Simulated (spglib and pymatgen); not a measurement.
CsSbS(O₂F)₂: one structure

Space group Pna2₁ (No. 33); a = 10.1372 Å, b = 11.6943 Å, c = 5.4672 Å, α = β = γ = 90.00°

```tsv
atom	site	symmetry	x	y	z
Cs	4a	1	0.0143	0.1608	0.6142
Sb	4a	1	0.3271	0.0806	0.1042
S	4a	1	0.2029	0.3658	0.1639
O	4a	1	0.0874	0.3382	0.0118
O	4a	1	0.1509	0.4220	0.3997
O	4a	1	0.2695	0.2575	0.2552
O	4a	1	0.2986	0.4393	0.0399
F	4a	1	0.1337	0.0617	0.0796
F	4a	1	0.1783	0.6551	0.2837
```

Q: List the strongest reflections for neutron radiation (λ = 1.5401 Å).

A: Simulated powder pattern, neutron, λ = 1.5401 Å (kinematic, ideal powder, no thermal factors, coherent scattering alone; the 30 strongest lines at most, above 1 %, up to 2θ = 90°):

| 2θ (°) | I/Imax (%) | hkl |
|---|---|---|
| 17.48 | 91 | (200) |
| 17.89 | 72 | (011) |
| 19.93 | 39 | (111) |
| 23.92 | 37 | (121) |
| 25.11 | 100 | (211) |
| 28.08 | 52 | (031) |
| 29.46 | 54 | (131) |
| 35.11 | 59 | (330) |
| 35.90 | 84 | (141) |
| 36.23 | 42 | (410) |
| 36.23 | 40 | (022) |
| 38.14 | 34 | (212) |
| 38.88 | 34 | (331) |
| 39.13 | 44 | (401) |
| 40.50 | 72 | (222) |
| 41.97 | 77 | (051) |
| 44.13 | 43 | (341) |
| 45.76 | 35 | (431) |
| 46.29 | 39 | (142) |
| 48.46 | 54 | (511) |
| 50.09 | 42 | (260) |
| 55.61 | 75 | (033) |
| 58.75 | 45 | (233) |
| 63.28 | 40 | (413) |
| 65.54 | 45 | (542) |
| 67.67 | 33 | (253) |
| 71.35 | 53 | (523) |
| 73.36 | 30 | (082) |
| 80.10 | 41 | (414)+(273) |
| 83.47 | 41 | (662) |

Coordinates from mp-1213195 of the Materials Project (computed, not measured). (spglib and pymatgen; tolerance 0.01 Å.)
